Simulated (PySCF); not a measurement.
Gas-phase reaction: Al2H6 + 3 C3H4 (allene) → 2 Al(CH3)3 + 3 C

Energies from PySCF, thermal terms from the rigid-rotor harmonic-oscillator model, ideal gas at 1 bar. † marks an energy on the PBE0/def2-TZVP geometry and frequencies; other levels use their own. MP2 freezes the core. 6-31G* has spherical d functions here. Open shells (unrestricted): C (multiplicity 3, electronic degeneracy 9); the rest are closed-shell singlets. Spin-orbit splitting is ignored; it lowers the true energy and changes the entropy of C. B3LYP is the form with VWN-RPA correlation. Methyl groups turn as free rotors in Al(CH3)3. Al2H6: computed as isolated molecules; such fragments, hydroxides, amides, oligomers or adducts are transient or little studied in the gas. MP2 isn't extrapolated to the basis-set limit; its ΔH°(298 K) is 1336.1 kJ in def2-SVP and 1330.8 kJ in def2-TZVPP. The harmonic model lacks anharmonicity and excited electronic states, which grow with temperature; levels with a mode under 35 cm⁻¹ are left out.

```
level              ΔE electronic, kJ  ΔH°(298 K), kJ  ΔS°(298 K), J/K  ΔG°(2500 K), kJ
-----------------  -----------------  --------------  ---------------  ---------------
B3LYP/6-31G*                    1361            1378              167              961
BLYP/def2-TZVP†                 1440            1455              168             1027
HF/6-31G*                        805             817              169              383
M06-2X/def2-TZVP†               1324            1338              168              910
MP2/def2-SVP†                   1322            1336              168              908
MP2/def2-TZVPP†                 1317            1331              168              903
PBE/def2-SVP                    1512            1529              166             1111
PBE/def2-TZVP†                  1479            1494              168             1066
r2SCAN/def2-TZVP†               1359            1374              168              946
LDA/def2-TZVP†                  1661            1675              168             1247
```
ΔH° is lowest at HF/6-31G* and highest at LDA/def2-TZVP†. No reference value is set beside these.
